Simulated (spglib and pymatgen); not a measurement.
Space group Fd-3m, origin choice 1 (No. 227); a = b = c = 6.6817 Å, α = β = γ = 90.00°

```json
[
 {"atom": "Ta", "site": "8b", "symmetry": "-43m", "x": "0.5000", "y": "0.5000", "z": "0.5000"},
 {"atom": "Co", "site": "16c", "symmetry": ".-3m", "x": "0.1250", "y": "0.1250", "z": "0.1250"}
]
```

Question: Expand the sites to the full conventional cell.

Answer: 24 atoms, in fractional coordinates:

```csv
atom,x,y,z
Ta,0.0000,0.0000,0.5000
Ta,0.0000,0.5000,0.0000
Ta,0.2500,0.2500,0.7500
Ta,0.2500,0.7500,0.2500
Ta,0.5000,0.0000,0.0000
Ta,0.5000,0.5000,0.5000
Ta,0.7500,0.2500,0.2500
Ta,0.7500,0.7500,0.7500
Co,0.1250,0.1250,0.1250
Co,0.1250,0.3750,0.3750
Co,0.1250,0.6250,0.6250
Co,0.1250,0.8750,0.8750
Co,0.3750,0.1250,0.3750
Co,0.3750,0.3750,0.1250
Co,0.3750,0.6250,0.8750
Co,0.3750,0.8750,0.6250
Co,0.6250,0.1250,0.6250
Co,0.6250,0.3750,0.8750
Co,0.6250,0.6250,0.1250
Co,0.6250,0.8750,0.3750
Co,0.8750,0.1250,0.8750
Co,0.8750,0.3750,0.6250
Co,0.8750,0.6250,0.3750
Co,0.8750,0.8750,0.1250
```

Coordinates from mp-1799 of the Materials Project (computed, not measured). Worked out with spglib and pymatgen to 0.01 Å.
